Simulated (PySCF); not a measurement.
Gas-phase reaction: CSe2 + 5 C3H6 (cyclic) = 2 Se(CH3)2 + 3 C4H6 (butadiene)

Energies from PySCF, thermal terms from the rigid-rotor harmonic-oscillator model, ideal gas at 1 bar. † marks an energy on the PBE0/def2-TZVP geometry and frequencies; other levels use their own. CCSD(T) freezes the core. 6-31G* has spherical d functions here. All species are closed-shell singlets. B3LYP is the form with VWN-RPA correlation. Se: all electrons, no relativistic terms. CCSD(T) isn't extrapolated to the basis-set limit.

| level | ΔH°(298 K), kJ |
|---|---|
| B3LYP/6-31G* | -147 |
| BLYP/def2-TZVP† | -206 |
| CCSD(T)/def2-TZVPP† | [?] |
| HF/def2-TZVP† | -244 |
| r2SCAN/def2-TZVP† | [?] |

### Question
What belongs in the gaps?

### Answer

- CCSD(T)/def2-TZVPP†, ΔH°(298 K), kJ: -172
- r2SCAN/def2-TZVP†, ΔH°(298 K), kJ: -125
